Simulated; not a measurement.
# Random alloy of the polar orthorhombic (Pca2_1) HfO2-TiO2 line, x = 0.125 (96 atoms): geometry optimisation

Wanted: the relaxed structure of random alloy of the polar orthorhombic (Pca2_1) HfO2-TiO2 line, x = 0.125 (96 atoms) and its electronic structure.

Program: an electronic-structure code. Level of theory: Kohn-Sham DFT, PBE, PAW (set soft_2), plane waves. Results are calculated unless marked as measured.

## Step 1: The starting structure

The cell holds 96 atoms: 28 Hf, 64 O and 4 Ti. Cell: a = 10.474 Å, b = 10.037 Å, c = 10.097 Å, α = 90.0°, β = 90.0°, γ = 90.0°. It derives from HfO2 (polar orthorhombic (Pca2_1) HfO2-TiO2) and TiO2, repeated 2×2×2. Polar orthorhombic (Pca2_1) HfO2-TiO2: 96 atoms, 4 of 32 Hf sites given to Ti at random, cell and internal coordinates interpolated linearly between the end members (Vegard's rule); not relaxed, displaced by a Gaussian of 0.02 Å. Lattice constants are starting values near those of PBE.

Before any run, some limits are plain. The host structure and its lattice constant were typed by rule, without a check against the phase diagram. No spin–orbit coupling is included, so levels derived from the heavy atoms are approximate.

## Step 2: Single point at the start

The forces at the start show how far the geometry lies from a minimum of this functional.

File input.yaml:

```yaml
crystal:
  lattice:
    - [10.47413, 0.0, 0.0]
    - [0.0, 10.03688, 0.0]
    - [0.0, 0.0, 10.0965]
  atoms:
    - { symbol: Hf, position: [0.0186, 0.13128, 0.12895] }
    - { symbol: Hf, position: [0.48245, 0.36922, 0.37544] }
    - { symbol: Hf, position: [0.26883, 0.36598, 0.13063] }
    - { symbol: Hf, position: [0.23402, 0.13541, 0.37592] }
    - { symbol: O, position: [0.17938, 0.03023, 0.05525] }
    - { symbol: O, position: [0.3179, 0.46866, 0.30126] }
    - { symbol: O, position: [0.43008, 0.47016, 0.05082] }
    - { symbol: O, position: [0.07219, 0.0328, 0.304] }
    - { symbol: O, position: [0.36522, 0.23064, 0.00426] }
    - { symbol: O, position: [0.13471, 0.26747, 0.25555] }
    - { symbol: O, position: [0.11218, 0.26721, 0.00314] }
    - { symbol: O, position: [0.38489, 0.23066, 0.25447] }
    - { symbol: Hf, position: [0.01337, 0.13297, 0.63329] }
    - { symbol: Hf, position: [0.48592, 0.36712, 0.87824] }
    - { symbol: Hf, position: [0.26407, 0.37087, 0.6301] }
    - { symbol: Hf, position: [0.23328, 0.13288, 0.88416] }
    - { symbol: O, position: [0.18023, 0.03223, 0.55359] }
    - { symbol: O, position: [0.31933, 0.46672, 0.80231] }
    - { symbol: O, position: [0.4296, 0.47017, 0.55466] }
    - { symbol: O, position: [0.07178, 0.03157, 0.80475] }
    - { symbol: O, position: [0.36206, 0.2345, 0.50552] }
    - { symbol: O, position: [0.13593, 0.26897, 0.75435] }
    - { symbol: O, position: [0.11566, 0.27103, 0.50883] }
    - { symbol: O, position: [0.38383, 0.22912, 0.7535] }
    - { symbol: Hf, position: [0.01581, 0.63425, 0.13063] }
    - { symbol: Hf, position: [0.48064, 0.86689, 0.38164] }
    - { symbol: Ti, position: [0.26594, 0.86902, 0.12956] }
    - { symbol: Hf, position: [0.23412, 0.63287, 0.38081] }
    - { symbol: O, position: [0.18038, 0.53124, 0.05167] }
    - { symbol: O, position: [0.32072, 0.96924, 0.30524] }
    - { symbol: O, position: [0.43229, 0.96937, 0.05226] }
    - { symbol: O, position: [0.06878, 0.53184, 0.30315] }
    - { symbol: O, position: [0.36284, 0.73209, 0.00327] }
    - { symbol: O, position: [0.13783, 0.76711, 0.25693] }
    - { symbol: O, position: [0.11427, 0.76918, 0.00233] }
    - { symbol: O, position: [0.38682, 0.73348, 0.25261] }
    - { symbol: Hf, position: [0.01499, 0.63256, 0.62728] }
    - { symbol: Hf, position: [0.4851, 0.86919, 0.8783] }
    - { symbol: Ti, position: [0.26617, 0.86489, 0.62992] }
    - { symbol: Hf, position: [0.23141, 0.63473, 0.88081] }
    - { symbol: O, position: [0.17995, 0.52946, 0.55552] }
    - { symbol: O, position: [0.32376, 0.9653, 0.80545] }
    - { symbol: O, position: [0.43311, 0.96967, 0.55062] }
    - { symbol: O, position: [0.07165, 0.53064, 0.8018] }
    - { symbol: O, position: [0.36115, 0.7331, 0.50607] }
    - { symbol: O, position: [0.13531, 0.76904, 0.75223] }
    - { symbol: O, position: [0.11503, 0.76809, 0.50413] }
    - { symbol: O, position: [0.38631, 0.73373, 0.75599] }
    - { symbol: Hf, position: [0.51651, 0.13277, 0.13015] }
    - { symbol: Hf, position: [0.98568, 0.36796, 0.38135] }
    - { symbol: Hf, position: [0.76491, 0.36265, 0.13206] }
    - { symbol: Hf, position: [0.73868, 0.13338, 0.3798] }
    - { symbol: O, position: [0.67974, 0.03076, 0.05303] }
    - { symbol: O, position: [0.81786, 0.46797, 0.30103] }
    - { symbol: O, position: [0.93048, 0.46841, 0.05398] }
    - { symbol: O, position: [0.56967, 0.03297, 0.30342] }
    - { symbol: O, position: [0.86768, 0.22822, 0.00322] }
    - { symbol: O, position: [0.63822, 0.27304, 0.25401] }
    - { symbol: O, position: [0.61358, 0.26755, 0.00714] }
    - { symbol: O, position: [0.88595, 0.23336, 0.25387] }
    - { symbol: Hf, position: [0.51307, 0.13312, 0.631] }
    - { symbol: Ti, position: [0.98697, 0.36728, 0.87878] }
    - { symbol: Hf, position: [0.76657, 0.36798, 0.63056] }
    - { symbol: Ti, position: [0.73436, 0.13481, 0.88073] }
    - { symbol: O, position: [0.68364, 0.03321, 0.55431] }
    - { symbol: O, position: [0.81689, 0.4702, 0.80383] }
    - { symbol: O, position: [0.93155, 0.47108, 0.55221] }
    - { symbol: O, position: [0.57157, 0.02988, 0.80687] }
    - { symbol: O, position: [0.86096, 0.22849, 0.50123] }
    - { symbol: O, position: [0.6348, 0.26577, 0.75837] }
    - { symbol: O, position: [0.61288, 0.26532, 0.50671] }
    - { symbol: O, position: [0.88538, 0.22954, 0.75623] }
    - { symbol: Hf, position: [0.51669, 0.63163, 0.13279] }
    - { symbol: Hf, position: [0.98475, 0.87072, 0.381] }
    - { symbol: Hf, position: [0.76848, 0.86772, 0.12758] }
    - { symbol: Hf, position: [0.73918, 0.63141, 0.37961] }
    - { symbol: O, position: [0.67866, 0.53059, 0.05348] }
    - { symbol: O, position: [0.82039, 0.97032, 0.30655] }
    [... 12 atom lines left out ...]
    - { symbol: O, position: [0.9316, 0.97208, 0.5545] }
    - { symbol: O, position: [0.57169, 0.52925, 0.80128] }
    - { symbol: O, position: [0.86075, 0.73446, 0.504] }
    - { symbol: O, position: [0.63917, 0.76644, 0.75363] }
    - { symbol: O, position: [0.61368, 0.76984, 0.50462] }
    - { symbol: O, position: [0.8869, 0.73203, 0.75485] }
kpoints:
  mp_grid: { grid: [2, 2, 2] }
hamiltonian:
  xc: pbe
scf:
  occupations: { method: fermi_dirac, width: 0.025 }
output:
  forces: true
```

The run is started by

```bash
$ dft run input.yaml --threads 6 --pin off --max-ram 76800MiB --backend cuda --events-out ev --progress --plain --runs-dir out
```

Numbers of over 12 decimals in the logs are rounded to 6 here.

Output:

```text
Engine: dft, x86_64-unknown-linux-gnu
Pseudopotentials: kind: paw
Pseudopotential: Hf, paw, valence charge 26, recommended cutoff 420 eV (normal), Hf.paw
Pseudopotential: O, paw, valence charge 6, recommended cutoff 420 eV (normal), O.paw
Pseudopotential: Ti, paw, valence charge 12, recommended cutoff 420 eV (normal), Ti.paw
[... 5 lines on functional and potentials left out ...]
concurrent solve slots: 4 of 6 are kept, ahead of what memory takes: no pass of the eigensolver takes more rounds on 4
device memory: the entry about to start is reckoned to put 17.9 GiB on a device that reports 41.4 GiB free
GPU FFT provider: cuFFT
GPU libraries: cuBLAS 13.8.2, cuFFT 12.4.0, cuSOLVER 12.3.4
Crystal: 96 atoms, lattice volume = 1061.421 Å³
Basis set: ecut = 420 eV, 20791 PW (Γ), exchange–correlation on 144×144×144 points (8 copies of the dense FFT grid, shifted against one another)
Bands: 676, of which v1, the nominal top of the filled ones, is band 580 counted from 1 (579 counted from 0)
Symmetry: 1 space group operations
Space group: P1 (ITA 1), of the structure as read, at distance tolerance 1.0e-4 Å
k-points: 8
[... 7 lines on functional and potentials left out ...]
Initial density: superposition of atomic densities (neutral atoms: chi_scale 0, normalization atom), corrected by the library's trained network
Initial wavefunctions: pseudopotential atomic-orbital guess
GPU buffer pool allocated for 373248 grid points (all kernels)
GPU transforms: local potential and band sums: pruned to the plane-wave sphere, on 72×72×72
Functional: x = pbe(κ = 0.804, μ = 0.219515), c = pbe(β = 0.066725)
SCF iter   1: F=—  HF=-486674.753420 eV  |F-HF|=—  |Δ(HF+E_count)|=         —  Δρ=5.61e-3  dr2=6.03e-1  ethr=1.77e-3  ⟨swp⟩=5.0  Hψ=16011  notcnv=0  defer=545
preconditioner: auto → Resta (q_TF=auto, 2.769 Å⁻¹)  ε∞=5.8  [insulator: Δε(μ)=2.463 eV  Ē_g=17.134 eV  σ=0.025 eV  W_gap=1.00  n_scr=376 (ndim 8)  ℏωp=37.7 eV  f_vac=0.041  D(μ)=0.00/eV (n_scr^D=0)  ε∞_Penn≈5.8]
SCF iter   2: F=—  HF=-486674.671878 eV  |F-HF|=—  |Δ(HF+E_count)|=   8.15e-2  Δρ=3.04e-3  dr2=8.64e-2  ethr=5.19e-5  ⟨swp⟩=3.0  Hψ=10768  notcnv=0  defer=704
SCF iter   3: F=—  HF=-486674.669813 eV  |F-HF|=—  |Δ(HF+E_count)|=   2.07e-3  Δρ=1.62e-3  dr2=3.72e-2  ethr=7.45e-6  ⟨swp⟩=2.0  Hψ=9184  notcnv=0  defer=680
automatic band count: iteration 3 solves 673 bands in place of 676: the levels show a gap, and the empty bands left out lie too high to hold charge; the band table lists the bands solved (type scf.n_extra_bands for more)
SCF iter   4: F=—  HF=-486674.671439 eV  |F-HF|=—  |Δ(HF+E_count)|=   1.63e-3  Δρ=7.17e-4  dr2=7.95e-3  ethr=3.21e-6  ⟨swp⟩=2.0  Hψ=6301  notcnv=0  defer=680
SCF iter   5: F=—  HF=-486674.675806 eV  |F-HF|=—  |Δ(HF+E_count)|=   4.37e-3  Δρ=2.61e-4  dr2=7.07e-4  ethr=6.86e-7  ⟨swp⟩=2.0  Hψ=9184  notcnv=0  defer=680
SCF iter   6: F=—  HF=-486674.658878 eV  |F-HF|=—  |Δ(HF+E_count)|=   1.69e-2  Δρ=1.30e-4  dr2=1.68e-4  ethr=6.09e-8  ⟨swp⟩=2.0  Hψ=9064  notcnv=0  defer=680
SCF iter   7: F=—  HF=-486674.667856 eV  |F-HF|=—  |Δ(HF+E_count)|=   8.98e-3  Δρ=6.84e-5  dr2=5.67e-5  ethr=1.45e-8  ⟨swp⟩=2.0  Hψ=9112  notcnv=0  defer=680
SCF iter   8: F=—  HF=-486674.667102 eV  |F-HF|=—  |Δ(HF+E_count)|=   7.54e-4  Δρ=2.64e-5  dr2=7.42e-6  ethr=4.89e-9  ⟨swp⟩=2.0  Hψ=9120  notcnv=0  defer=680
SCF iter   9: F=—  HF=-486674.667105 eV  |F-HF|=—  |Δ(HF+E_count)|=   2.57e-6  Δρ=1.25e-5  dr2=1.53e-6  ethr=6.40e-10  ⟨swp⟩=2.0  Hψ=9320  notcnv=0  defer=680
SCF iter  10: F=—  HF=-486674.667105 eV  |F-HF|=—  |Δ(HF+E_count)|=   5.17e-7  Δρ=4.22e-6  dr2=2.16e-7  ethr=1.32e-10  ⟨swp⟩=2.0  Hψ=9327  notcnv=0  defer=680
SCF iter  11: F=-486674.667105 eV  HF=-486674.667105 eV  |F-HF|=3.33e-8  |Δ(HF+E_count)|=   8.61e-8  Δρ=2.49e-6  dr2=7.24e-8  ethr=8.62e-12  ⟨swp⟩=4.1  Hψ=16424  notcnv=0
SCF 1 converged in 11 iterations: F = -486674.667105 eV  dr2 = 7.24e-8
  greatest PAW one-centre occupation: 0.999 electrons in one spin orbital (limit 2), on the Ti atom at site 63 (counted from 0), in its partial waves of l = 0
SCF converged after 11 iterations
Free energy (F): -486674.667105 eV
Harris-Foulkes:  -486674.667105 eV  (|F-HF|=3.33e-8)
Internal energy: -486674.667105 eV  (E = F + TS)
E sigma→0 (E₀):  -486674.667105 eV
Fermi energy:    15.399171 eV
--- Per-component energies (eV) ---
  E_band       = -100.250098
  E_kinetic    = 24127.794203
  E_local      = -175733.431200  (includes V_loc(G=0)·N_el)
  E_nonlocal   = -31712.604422
  E_hartree    = 80138.217750
  E_xc         = -13530.179317
  E_vxc        = -13991.442145  (∫ρ·V_xc dr)
  E_paw        = -208266.546648  (= ΣΔE_a)
  E_vpaw       = 36932.856919  (= ΣTr[D̂ρ^β])
  E_aug_tail   = 0.158775  (compensation charges beyond the density's cutoff)
  E_ewald      = -161698.076246
  E_smearing   = -0.000000  (= −TS)
  E_closure    = 0.000000  (closes the sum)
  Σ components = -486674.667105   (vs F -486674.667105, Δ=0.00e0)
--- Forces (eV/Å), atoms counted from 1 ---
  atom   1  Hf    -1.08295934     0.47985716    -0.08084965
  atom   2  Hf     0.45346822    -0.94336775     1.45059967
  atom   3  Hf    -0.56492297     0.63017526    -0.98534512
  atom   4  Hf     0.46321064    -0.26996729     1.21911648
  atom   5  O      0.97491512    -1.38229713     0.90221247
  atom   6  O      0.10468025    -0.03805420     0.22984332
  atom   7  O     -0.15766589    -0.44676600     0.27786588
  atom   8  O     -0.39915569    -0.13486331    -0.02133939
  atom   9  O     -0.10687146     0.11501429     0.32634548
  atom  10  O      0.05552684     0.38305597    -0.36855273
  atom  11  O     -0.25347405     0.48457459    -0.37348970
  atom  12  O     -0.06297980     0.15430998    -0.10849696
  atom  13  Hf     0.84271796     0.27363908    -0.29297233
  atom  14  Hf    -0.29086157    -0.17662023    -0.15233184
[...]
atom  95  O     -0.25080851    -0.21714923     0.25371964
  atom  96  O      0.10145339     0.05196463     0.00655819
  max |Σ_I F_I| component: 1.39e-4 eV/Å
```

Run time: 7.3 s. Hardware: 1 × NVIDIA H100 80GB HBM3 with 6 threads of AMD EPYC 7R13 (Zen 3), shared host; peak memory 1.4 GiB.

In the SCF lines HF is the Harris–Foulkes energy and dr2 the Hartree energy of the density residual, in eV; the loop may stop once dr2 is under the threshold and the program's other checks hold. Hψ counts applications of the Hamiltonian.

That memory is the host's; the program planned up to 17.9 GiB on the GPU.

Read from the output:

* free energy: -486674.6671 eV
* free energy per atom: -5069.5278 eV/atom
* SCF cycles: 11
* r.m.s. force component: 0.6088 eV/Å
* longest force: 2.112 eV/Å
* Fermi energy: 15.4 eV

The r.m.s. force component of 0.61 eV/Å sets the starting point.

Neighbours are counted within 2.82 Å (O-Hf), 2.68 Å (O-Ti).

Length of the force by element and coordination:

```
element  coordination  atoms  mean length of the force (eV/Å)  spread  least  most
     Hf           all     28                             1.04   0.442  0.254  1.88
      O           all     64                            0.895   0.517  0.114  2.11
      O             3     32                            0.987   0.595  0.127  2.11
      O             4     32                            0.803   0.405  0.114  1.88
     Ti           all      4                            0.832   0.180  0.582  1.09
```

[end of part 1 of 4]

[Logs are printed without paths, hosts, clocks, repeated set-up lines and the standing remarks that a program may print on its own settings, such as how far it seeks lower states.]

[Hosts, paths, dates, database ids (printed as entryN), source tags and the programs' standing remarks are cut or masked in the printed files.]
